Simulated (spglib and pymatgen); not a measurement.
Space group Pbam (No. 55); a = 7.553 Å, b = 17.365 Å, c = 3.354 Å, α = 90.00°, β = 90.00°, γ = 90.00°

| atom | site | symmetry | x | y | z |
|---|---|---|---|---|---|
| Hf | 4g | ..m | 0.2654 | 0.2229 | 0.0000 |
| Hf | 4g | ..m | 0.1412 | 0.4191 | 0.0000 |
| Hf | 2a | ..2/m | 0.0000 | 0.0000 | 0.0000 |
| In | 4h | ..m | 0.3034 | 0.0668 | 0.5000 |
| In | 4h | ..m | 0.4442 | 0.3511 | 0.5000 |
| Rh | 4h | ..m | 0.0549 | 0.3068 | 0.5000 |

The cell is strained by -2 % along [010]; perpendicular directions and fractional coordinates are kept.

### Question
Which space group has the crystal after this change?

### Answer
Orthorhombic, point group mmm (order 8, from 8), Pearson symbol oP22. Geometry alone; nothing is said of energy. Sites in one of the equivalent settings:

Space group Pbam (No. 55); a = 7.5531 Å, b = 17.0174 Å, c = 3.3543 Å, α = β = γ = 90.00°

| atom | site | symmetry | x | y | z |
|---|---|---|---|---|---|
| Hf | 4g | ..m | 0.2654 | 0.2229 | 0.0000 |
| Hf | 4g | ..m | 0.1412 | 0.4191 | 0.0000 |
| Hf | 2a | ..2/m | 0.0000 | 0.0000 | 0.0000 |
| In | 4h | ..m | 0.3034 | 0.0668 | 0.5000 |
| In | 4h | ..m | 0.4442 | 0.3511 | 0.5000 |
| Rh | 4h | ..m | 0.0549 | 0.3068 | 0.5000 |

Coordinates from mp-510052 of the Materials Project (computed, not measured). By spglib and pymatgen, symprec 0.01 Å.
